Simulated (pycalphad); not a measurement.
All values are pycalphad results on the COST 507 light-alloy database (1999) (1 atm), not direct measurements. These are 1990s assessments: newer ones move some temperatures and phases. Amounts are mole fractions of atoms.

**Question.** Give the equilibrium state of Zn-8.387Sn (wt.%) at 325 K.

**Answer.** 
```
T = 325.00 K, P = 101325 Pa, N = 1 mol of atoms
G = -13709 J/mol, H = 688 J/mol, S = 44.30 J/(mol K)  (SER reference)
chemical potentials (J/mol): Zn -13560, Sn -16670
phase             fraction      x(Zn)      x(Sn)
HCP_ZN              0.9519     1.0000   6.46e-06
BCT_A5              0.0481     0.0019     0.9981
```

**Question.** Give the equilibrium state of Zn-8.387Sn (wt.%) at 550 K.

**Answer.** 
```
T = 550.00 K, P = 101325 Pa, N = 1 mol of atoms
G = -25469 J/mol, H = 7413 J/mol, S = 59.79 J/(mol K)  (SER reference)
chemical potentials (J/mol): Zn -25116, Sn -32475
phase             fraction      x(Zn)      x(Sn)
HCP_ZN              0.9327     0.9988     0.0012
LIQUID              0.0673     0.3035     0.6965
```

HCP_ZN is hcp (Zn); BCT_A5 is bct (Sn).
